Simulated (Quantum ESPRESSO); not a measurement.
K2NaYCl6, space group I4/mmm (No. 139):

```
K2NaYCl6
1.0
    0.00000     5.31248     5.47346
    5.31248     0.00000     5.47346
    5.31248     5.31248     0.00000
K Na Y Cl
2 1 1 6
Direct
  0.75000   0.75000   0.75000
  0.25000   0.25000   0.25000
  0.50000   0.50000   0.50000
  0.00000   0.00000   0.00000
  0.75409   0.24591   0.24591
  0.24591   0.75409   0.75409
  0.24591   0.75409   0.24591
  0.75409   0.24591   0.75409
  0.24160   0.24160   0.75840
  0.75840   0.75840   0.24160
```
The cell was made here from a computed Materials Project entry: strained by +2 % along the cube axis and by -1 % across it, atoms relaxed (PBE without dispersion, pw.x of a modified build of Quantum ESPRESSO, symmetry kept). The parent is K2NaYCl6 in Fm-3m; whether this form has been observed was not checked. Stability against distortions was not tested. The run has no spin polarisation.

```tsv
site	Wyckoff letter	site symmetry
K	d	-4m2
Na	b	4/mmm
Y	a	4/mmm
Cl1	h	m2m
Cl2	e	4mm
```

Cores are frozen. Against all-electron runs on small test molecules, this scheme's |Vzz| missed by −3 to −9 % on Cl. Na, Y had no test against all-electron runs.

Question: Where does symmetry force the field gradient to vanish or to be axial, and what does PBE PAW (JTH datasets; density from pw.x of Quantum ESPRESSO, gradients reconstructed from it by a script) give?

Answer: 
| site | by symmetry | Vzz (a.u.) | η_Q |
|---|---|---|---|
| K | axial, η = 0 (an axis of order 3 or more) | under 0.02 | – |
| Na | axial, η = 0 (an axis of order 3 or more) | 0.044 | 0.00 |
| Y | axial, η = 0 (an axis of order 3 or more) | 0.133 | 0.00 |
| Cl1 | η is free | 0.327 | 0.16 |
| Cl2 | axial, η = 0 (an axis of order 3 or more) | 0.345 | 0.00 |
